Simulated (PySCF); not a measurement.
All values below come from PBE-D3(BJ)/def2-TZVP // B3LYP-D3(BJ)/def2-TZVP run with PySCF. Gas-phase values, no solvent. One relaxed conformer stands for a flexible species; it need not be the lowest. 

Reference species (SMILES): `C=NCO` (C–N–C–O torsion -130°, N–C–O–H torsion -47°) (neutral, multiplicity 1).

| Item | Result |
|---|---|
| HOMO–LUMO gap | 4.46 eV |
| LUMO | -1.79 eV |

Changed species: `C(O)/C=N/[H]` (N–C–C–O torsion 0°, C–C–O–H torsion 0°).

### Question
Predict the effect on the HOMO–LUMO gap and LUMO.

### Answer
the HOMO–LUMO gap goes up by 0.14 eV, to 4.60 eV; the LUMO rises by 0.23 eV, to -1.56 eV.
